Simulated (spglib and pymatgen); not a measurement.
**Cs3VSe4 structure problem**

Cs3VSe4: cubic, a = 8.6077 Å, b = 8.6077 Å, c = 8.6077 Å, α = 90.00°, β = 90.00°, γ = 90.00°.

Task: Give the spacings of the planes (0 -2 3) and (-2 1 2) and the angle between them.

Result: d(0 -2 3) = 2.387 Å, d(-2 1 2) = 2.869 Å, angle between normals 68.3°; both lie in the zone [-7 -6 -4].

Task: Compute d for (103) and (0 -2 3) and their interplanar angle.

Result: d(103) = 2.722 Å, d(0 -2 3) = 2.387 Å, angle between normals 37.9°; both lie in the zone [6 -3 -2].

Task: Give the spacings of the planes (230) and (010) and the angle between them.

Result: d(230) = 2.387 Å, d(010) = 8.608 Å, angle between normals 33.7°; both lie in the zone [001].

The structure is the DFT-relaxed one (GGA, GGA+U or r2SCAN) of Materials Project entry mp-1120763. By spglib and pymatgen, symprec 0.01 Å.
